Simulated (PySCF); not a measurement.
Gas-phase reaction: 2 BCl2NH2 + BH2Cl = 3 BCl + 2 HCl + 2 NH2

Computed with PySCF and rigid-rotor harmonic-oscillator thermochemistry at 1 bar. † marks an energy on the PBE0/def2-TZVP geometry and frequencies. Open shells (unrestricted): NH2 (multiplicity 2); the rest are closed-shell singlets. B3LYP is the form with VWN-RPA correlation. BCl2NH2, BH2Cl: computed as isolated molecules; such fragments, hydroxides, amides, oligomers or adducts are transient or little studied in the gas.

B3LYP/def2-TZVP† gives ΔH°(298 K) = 1626 kJ.

Q: What do PBE/def2-TZVP†, BLYP/def2-TZVP†, ωB97X-V/def2-TZVP† give?

A: PBE/def2-TZVP†: 1681 kJ; BLYP/def2-TZVP†: 1577 kJ; ωB97X-V/def2-TZVP†: 1687 kJ. For scale, ΔH°(298 K) is 1626 kJ at this level, 1661 kJ at ωB97M-V/def2-TZVP†, and runs from 1428 to 1926 kJ over the 20 levels computed.
